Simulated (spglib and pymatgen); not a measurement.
Space group P-42₁m (No. 113); a = b = 13.9603 Å, c = 4.1125 Å, α = β = γ = 90.00°

```json
[
 {"atom": "K", "site": "4e", "symmetry": "..m", "x": "0.6714", "y": "0.1714", "z": "0.2653"},
 {"atom": "Hg", "site": "4e", "symmetry": "..m", "x": "0.0978", "y": "0.5978", "z": "0.2232"},
 {"atom": "Hg", "site": "8f", "symmetry": "1", "x": "0.1590", "y": "0.0676", "z": "0.2619"},
 {"atom": "S", "site": "8f", "symmetry": "1", "x": "0.0359", "y": "0.1971", "z": "0.2471"},
 {"atom": "S", "site": "4e", "symmetry": "..m", "x": "0.3138", "y": "0.1862", "z": "0.1668"},
 {"atom": "S", "site": "2c", "symmetry": "2.mm", "x": "0.5000", "y": "0.0000", "z": "0.4362"}
]
```

Q: Generate every atomic position in the conventional cell.

A: 30 atoms, in fractional coordinates:

| atom | x | y | z |
|---|---|---|---|
| K | 0.1714 | 0.3286 | 0.7347 |
| K | 0.3286 | 0.8286 | 0.2653 |
| K | 0.6714 | 0.1714 | 0.2653 |
| K | 0.8286 | 0.6714 | 0.7347 |
| Hg | 0.0978 | 0.5978 | 0.2232 |
| Hg | 0.4022 | 0.0978 | 0.7768 |
| Hg | 0.5978 | 0.9022 | 0.7768 |
| Hg | 0.9022 | 0.4022 | 0.2232 |
| Hg | 0.0676 | 0.8410 | 0.7381 |
| Hg | 0.1590 | 0.0676 | 0.2619 |
| Hg | 0.3410 | 0.5676 | 0.7381 |
| Hg | 0.4324 | 0.3410 | 0.2619 |
| Hg | 0.5676 | 0.6590 | 0.2619 |
| Hg | 0.6590 | 0.4324 | 0.7381 |
| Hg | 0.8410 | 0.9324 | 0.2619 |
| Hg | 0.9324 | 0.1590 | 0.7381 |
| S | 0.0359 | 0.1971 | 0.2471 |
| S | 0.1971 | 0.9641 | 0.7529 |
| S | 0.3029 | 0.4641 | 0.2471 |
| S | 0.4641 | 0.6971 | 0.7529 |
| S | 0.5359 | 0.3029 | 0.7529 |
| S | 0.6971 | 0.5359 | 0.2471 |
| S | 0.8029 | 0.0359 | 0.7529 |
| S | 0.9641 | 0.8029 | 0.2471 |
| S | 0.1862 | 0.6862 | 0.8332 |
| S | 0.3138 | 0.1862 | 0.1668 |
| S | 0.6862 | 0.8138 | 0.1668 |
| S | 0.8138 | 0.3138 | 0.8332 |
| S | 0.0000 | 0.5000 | 0.5638 |
| S | 0.5000 | 0.0000 | 0.4362 |

Structure: Materials Project mp-1211969, relaxed with DFT. Analysis: spglib and pymatgen, 0.01 Å.
